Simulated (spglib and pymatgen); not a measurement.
# Mg₂SnO₄ in Imma

Space group Imma (No. 74); a = 6.044 Å, b = 6.223 Å, c = 8.605 Å, α = β = γ = 90.00°

```
atom  site  symmetry       x       y       z
----  ----  --------  ------  ------  ------
Mg      4e       mm2  0.0000  0.7500  0.1382
Mg      4c     .2/m.  0.2500  0.2500  0.2500
Sn      4b     2/m..  0.0000  0.0000  0.5000
O       8i       .m.  0.2662  0.2500  0.0034
O       8h       m..  0.0000  0.0184  0.2641
```

Task: How many optical modes are there at Γ, of which symmetry, and which show in IR and Raman spectra?

Result: Point group mmm, 14 atoms in the primitive cell, 42 modes. Γ = 5Ag + 2B1g + 4B2g + 4B3g + 4Au + 9B1u + 7B2u + 7B3u. Acoustic: B1u + B2u + B3u. IR active: 8B1u + 6B2u + 6B3u. Raman active: 5Ag + 2B1g + 4B2g + 4B3g. Silent: 4Au. (Labels as in phonopy's character tables, standard setting.)

Coordinates from mp-34022 of the Materials Project (computed, not measured). Analysis: spglib and pymatgen, 0.01 Å.
